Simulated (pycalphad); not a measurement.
An equivalent pycalphad script:

```python
from pycalphad import Database, equilibrium, calculate, variables as v
import numpy as np
db = Database('COST507.tdb')
comps = ['CU', 'CR', 'VA']
phases = ['BCC_A2', 'FCC_A1', 'LIQUID']
eq = equilibrium(db, comps, phases, {v.X('CR'): 0.122, v.T: np.arange(2250, 499, -75), v.P: 101325, v.N: 1}, output=['HM', 'SM'])
```

All values are pycalphad results on the COST 507 light-alloy database (1999) (1 atm), not direct measurements. The data set is of 1999 and partly superseded. Phase fractions are per mole of atoms. Diffusion is slow at the low end, where real alloys seldom reach equilibrium.

Results at three of the temperatures:

```
T = 1275.00 K, P = 101325 Pa, N = 1 mol of atoms
G = -63831 J/mol, H = 27478 J/mol, S = 71.61 J/(mol K)  (SER reference)
chemical potentials (J/mol): Cu -65299, Cr -53267
phase             fraction      x(Cu)      x(Cr)
FCC_A1              0.8823     0.9951     0.0049
BCC_A2              0.1177   5.07e-09     1.0000
```

```
T = 900.00 K, P = 101325 Pa, N = 1 mol of atoms
G = -38892 J/mol, H = 16054 J/mol, S = 61.05 J/(mol K)  (SER reference)
chemical potentials (J/mol): Cu -39954, Cr -31248
phase             fraction      x(Cu)      x(Cr)
FCC_A1              0.8781     0.9999    0.00011
BCC_A2              0.1219   1.68e-12     1.0000
```

```
T = 825.00 K, P = 101325 Pa, N = 1 mol of atoms
G = -34404 J/mol, H = 13932 J/mol, S = 58.59 J/(mol K)  (SER reference)
chemical potentials (J/mol): Cu -35380, Cr -27383
phase             fraction      x(Cu)      x(Cr)
FCC_A1              0.8780     1.0000   3.46e-05
BCC_A2              0.1220   1.41e-13     1.0000
```

Changes of the phase set, refined by bisection:

```tsv
T (°C)	phases above	phases below
1428.8	liquid	bcc + liquid
1074.8	bcc + liquid	bcc + fcc
```

FCC_A1 is fcc; BCC_A2 is bcc.
